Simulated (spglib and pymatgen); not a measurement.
ErSnIr: a form to analyse

A powder of ErSnIr is hexagonal.

Simulated powder pattern, Mo Kα, λ = 0.71073 Å (kinematic, ideal powder, no thermal factors, no anomalous dispersion; the 18 strongest lines at most, above 1 %, up to 2θ = 45°):

```csv
2θ (°),I/Imax (%)
10.99,12
12.24,9.4
15.19,84
16.48,100
16.83,33
19.10,52
19.85,39
21.00,29
23.01,11
25.33,12
27.03,17
28.53,34
29.36,10
29.87,41
33.86,15
34.30,12
36.38,10
42.75,16
```

Question: What lattice and cell parameters give these lines?

Answer: Centring P, a = b = 7.419 Å, c = 3.901 Å, α = β = 90.00°, γ = 120.00°. Lines: 10.99° (1 1 -2 0), 12.24° (1 0 -1 1), 15.19° (1 1 -2 1), 16.48° (2 0 -2 1), 16.83° (2 1 -3 0), 19.10° (3 0 -3 0), 19.85° (2 1 -3 1), 21.00° (0002), 23.01° (3 1 -4 0), 25.33° (3 1 -4 1), 27.03° (2 1 -3 2), 28.53° (3 0 -3 2), 29.36° (4 1 -5 0), 29.87° (3 2 -5 1), 33.86° (5 0 -5 1), 34.30° (2 0 -2 3), 36.38° (4 1 -5 2), 42.75° (3 2 -5 3)+(0004). The structure behind the pattern has space group P-62m (No. 189); the lines alone need not fix it.

Structure: Materials Project mp-1078876, relaxed with DFT. Analysis: spglib and pymatgen, 0.01 Å.
